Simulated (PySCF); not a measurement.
Gas-phase reaction: 4 AlH3 + 2 C3H5 (allyl) → 3 AlH(CH3)2 + AlH

Energies from PySCF, thermal terms from the rigid-rotor harmonic-oscillator model, ideal gas at 1 bar. † marks an energy on the PBE0/def2-TZVP geometry and frequencies; other levels use their own. MP2 and CCSD(T) freeze the core. 6-31G* has spherical d functions here. Open shells (unrestricted): C3H5 (allyl) (multiplicity 2); the rest are closed-shell singlets. AlH3, AlH(CH3)2: computed as isolated molecules; such fragments, hydroxides, amides, oligomers or adducts are transient or little studied in the gas. MP2 isn't extrapolated to the basis-set limit. CCSD(T) isn't extrapolated to the basis-set limit. Warning, spin contamination: C3H5 (allyl) (CCSD(T)/def2-TZVPP†, HF/6-31G*, MP2/def2-SVP†).

```json
[
 {"level": "CCSD(T)/def2-TZVPP†", "ΔH°(298 K), kJ": "…"},
 {"level": "HF/6-31G*", "ΔH°(298 K), kJ": "-352"},
 {"level": "M06-2X/def2-TZVP†", "ΔH°(298 K), kJ": "…"},
 {"level": "MP2/def2-SVP†", "ΔH°(298 K), kJ": "-611"},
 {"level": "PBE0/def2-TZVP", "ΔH°(298 K), kJ": "…"},
 {"level": "r2SCAN/def2-TZVP†", "ΔH°(298 K), kJ": "-556"},
 {"level": "LDA/def2-TZVP†", "ΔH°(298 K), kJ": "…"},
 {"level": "ωB97M-V/def2-TZVP†", "ΔH°(298 K), kJ": "-604"}
]
```

### Question
What belongs in the gaps?

### Answer

- CCSD(T)/def2-TZVPP†, ΔH°(298 K), kJ: -588
- M06-2X/def2-TZVP†, ΔH°(298 K), kJ: -654
- PBE0/def2-TZVP, ΔH°(298 K), kJ: -590
- LDA/def2-TZVP†, ΔH°(298 K), kJ: -682
